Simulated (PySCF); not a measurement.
Gas-phase reaction: SbH3 + 6 CH ⇌ Sb(CH3)3 + 3 C

Energies from PySCF, thermal terms from the rigid-rotor harmonic-oscillator model, ideal gas at 1 bar. † marks an energy on the PBE0/def2-TZVP geometry and frequencies; other levels use their own. Open shells (unrestricted): CH (multiplicity 2), C (multiplicity 3); the rest are closed-shell singlets. Spin-orbit splitting is ignored; it lowers the true energy and changes the entropy of CH, C. Sb: scalar-relativistic def2 core potential, no spin-orbit coupling. Warning, spin contamination: CH (BLYP/def2-TZVP†, PBE/def2-SVP, r2SCAN/def2-TZVP†, LDA/def2-TZVP†, ωB97M-V/def2-TZVP†).

```
level               ΔH°(298 K), kJ
------------------  --------------
BLYP/def2-TZVP†                  …
PBE/def2-SVP                     …
r2SCAN/def2-TZVP†            -1568
LDA/def2-TZVP†               -1800
ωB97M-V/def2-TZVP†           -1534
```

Q: Complete the blanks.

A: 
- BLYP/def2-TZVP†, ΔH°(298 K), kJ: -1430
- PBE/def2-SVP, ΔH°(298 K), kJ: -1591
